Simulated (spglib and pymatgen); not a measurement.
Simulated powder pattern, Cu Kα, λ = 1.54184 Å (kinematic, ideal powder, no thermal factors, no anomalous dispersion; the 14 strongest lines at most, above 1 %, up to 2θ = 90°):

```tsv
2θ (°)	I/Imax (%)
26.89	100
31.12	87
31.18	43
44.59	32
44.64	63
52.84	33
52.92	17
55.41	33
71.63	13
73.72	14
73.75	14
73.85	14
82.19	21
82.29	11
```

Question: Pick the candidate that matches the pattern.
A) SmScS3, Pnma (No. 62), a = 7.1081 Å, b = 9.5531 Å, c = 6.4569 Å, α = β = γ = 90.00°
B) Sm(ErS2)3, P2₁/m (No. 11), a = 10.9627 Å, b = 3.9329 Å, c = 11.2263 Å, α = γ = 90.00°, β = 108.88°
C) SmEuS2, P4/mmm (No. 123), a = b = 4.0641 Å, c = 5.7364 Å, α = β = γ = 90.00°
D) Eu5(ZrS4)3, P-62m (No. 189), a = b = 11.7319 Å, c = 3.9165 Å, α = β = 90.00°, γ = 120.00°

Answer: C, SmEuS2, P4/mmm (No. 123), a = b = 4.0641 Å, c = 5.7364 Å, α = β = γ = 90.00°

Other candidates: Sm(ErS2)3, DFT-relaxed, Materials Project mp-13283; SmScS3, DFT-relaxed, Materials Project mp-1188840; Eu5(ZrS4)3, DFT-relaxed, Materials Project mp-1189832.

Coordinates from mp-1219053 of the Materials Project (computed, not measured). (spglib and pymatgen; tolerance 0.01 Å.)
